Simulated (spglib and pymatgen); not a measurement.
## Rb2MnP2H3(O4F)2: a form to analyse

```cif
data_H6F4Mn2O16P4Rb4
_chemical_formula_sum 'Rb4 Mn2 H6 P4 O16 F4'
_space_group_name_H-M_alt 'P21'
_space_group_IT_number 4
_space_group_name_Hall 'P 2yb'
_cell_length_a 7.52465
_cell_length_b 8.10561
_cell_length_c 8.64414
_cell_angle_alpha 90.000
_cell_angle_beta 114.902
_cell_angle_gamma 90.000
loop_
_space_group_symop_operation_xyz
  'x, y, z'
  '-x, y+1/2, -z'
loop_
_atom_site_label
_atom_site_type_symbol
_atom_site_symmetry_multiplicity
_atom_site_Wyckoff_symbol
_atom_site_fract_x
_atom_site_fract_y
_atom_site_fract_z
_atom_site_occupancy
Rb1 Rb 2 a 0.13690 0.66630 0.43990 1
Rb2 Rb 2 a 0.86900 0.33830 0.05460 1
Mn1 Mn 2 a 0.50060 0.49770 0.25290 1
H1 H 2 a 0.28650 0.21510 0.06210 1
H2 H 2 a 0.28910 0.28810 0.55630 1
H3 H 2 a 0.02590 0.49780 0.75130 1
P1 P 2 a 0.32530 0.36130 0.86700 1
P2 P 2 a 0.31180 0.13270 0.36040 1
O1 O 2 a 0.20900 0.23550 0.93230 1
O2 O 2 a 0.20500 0.26490 0.43140 1
O3 O 2 a 0.47500 0.04770 0.51690 1
O4 O 2 a 0.48060 0.45070 0.02290 1
O5 O 2 a 0.16660 0.48230 0.74340 1
O6 O 2 a 0.15080 0.01560 0.24460 1
O7 O 2 a 0.42160 0.27480 0.76490 1
O8 O 2 a 0.40710 0.22270 0.25710 1
F1 F 2 a 0.23280 0.55320 0.16560 1
F2 F 2 a 0.76820 0.44430 0.33710 1
```

Problem. List the strongest reflections for Cu Kα1 radiation (λ = 1.54056 Å).

Solution. Simulated powder pattern, Cu Kα1, λ = 1.54056 Å (kinematic, ideal powder, no thermal factors, no anomalous dispersion; the 30 strongest lines at most, above 1 %, up to 2θ = 90°):

```
2θ (°)  d (Å)  I/Imax (%)             hkl
------  -----  ----------  --------------
15.71   5.635          22           (011)
23.29   3.815          11           (111)
23.57   3.772          79        (-1 1 2)
24.71   3.600         100           (021)
25.54   3.485          23           (120)
26.09   3.412          72  (-2 1 1)+(200)
26.42   3.371          15        (-2 0 2)
28.35   3.145          83           (210)
28.65   3.113          30        (-2 1 2)
30.20   2.957          51           (121)
30.69   2.911          54           (102)
31.73   2.818          27           (022)
32.99   2.713          65        (-1 1 3)
34.58   2.592          16  (-2 2 2)+(211)
35.77   2.508          74        (-1 3 1)
38.03   2.364          25           (122)
39.58   2.275          22           (300)
41.10   2.195          15        (-2 3 1)
42.24   2.138          17        (-1 0 4)
42.83   2.109          11        (-3 2 2)
46.15   1.965          18        (-3 2 3)
46.69   1.944          11        (-3 0 4)
47.24   1.922          26           (231)
47.36   1.918          12           (311)
47.70   1.905          11           (014)
47.74   1.904          14           (123)
48.21   1.886          11        (-2 2 4)
48.42   1.878          12           (033)
55.71   1.649          13           (312)
63.91   1.455          12           (204)
```

The structure is the DFT-relaxed one (GGA, GGA+U or r2SCAN) of Materials Project entry mp-1220230. (spglib and pymatgen; tolerance 0.01 Å.)
